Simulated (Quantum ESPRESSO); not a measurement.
Field gradients of Rb2LiYF6 from the PAW reconstruction of the field gradient on a scalar-relativistic PBE ground state (a modified build of Quantum ESPRESSO, JTH datasets). The input of pw.x:

```
&CONTROL
  calculation = 'scf'
  prefix = 'x'
  pseudo_dir = './pseudo'
  outdir = './out'
  tprnfor = .true.
/
&SYSTEM
  ibrav = 0
  nat = 10
  ntyp = 4
  ecutwfc = 45
  ecutrho = 180
  occupations = 'fixed'
  nbnd = 41
/
&ELECTRONS
  conv_thr = 1e-11
/
ATOMIC_SPECIES
Rb 85.468 Rb.GGA_PBE-JTH.UPF
Li 6.940 Li.GGA_PBE-JTH.UPF
Y 88.906 Y.GGA_PBE-JTH.UPF
F 18.998 F.GGA_PBE-JTH.UPF
CELL_PARAMETERS angstrom
    0.000000000000     4.356625000000     4.356625000000
    4.356625000000     0.000000000000     4.356625000000
    4.356625000000     4.356625000000     0.000000000000
ATOMIC_POSITIONS crystal
Rb     0.750000000000     0.750000000000     0.750000000000
Rb     0.250000000000     0.250000000000     0.250000000000
Li     0.500000000000     0.500000000000     0.500000000000
Y     -0.000000000000    -0.000000000000     0.000000000000
F      0.748190000000     0.251810000000     0.251810000000
F      0.251810000000     0.748190000000     0.748190000000
F      0.251810000000     0.748190000000     0.251810000000
F      0.748190000000     0.251810000000     0.748190000000
F      0.251810000000     0.251810000000     0.748190000000
F      0.748190000000     0.748190000000     0.251810000000
K_POINTS automatic
5 5 5 0 0 0
```
Geometry: a computed entry of the Materials Project; it was not checked against measured cells. It is Rb2LiYF6 in Fm-3m; whether this form has been observed was not checked. Stability against distortions was not tested. Forces on the atoms reach 0.14 eV/Å at this level. The run has no spin polarisation.

Vzz is the sum of three terms, each taken along its main axis: the smooth valence density, the ions (nucleus and frozen core) with the augmentation charges of all other spheres, and the all-electron minus smooth density in the atom's own sphere. The split hangs on the datasets.  Cores are frozen. Against all-electron runs on small test molecules, this scheme's |Vzz| missed by −6 to +4 % (−29 % in KF) on F.

| site | smooth valence density | ions and other spheres | own sphere | Vzz (a.u.) |
|---|---|---|---|---|
| F (atoms 5, 6, 7, 8, 9, 10) | -0.238 | 0.279 | … | … |

**Question.** Complete the blanks.

**Answer.** 
- F (atoms 5, 6, 7, 8, 9, 10), own sphere: 0.147
- F (atoms 5, 6, 7, 8, 9, 10), Vzz (a.u.): 0.188
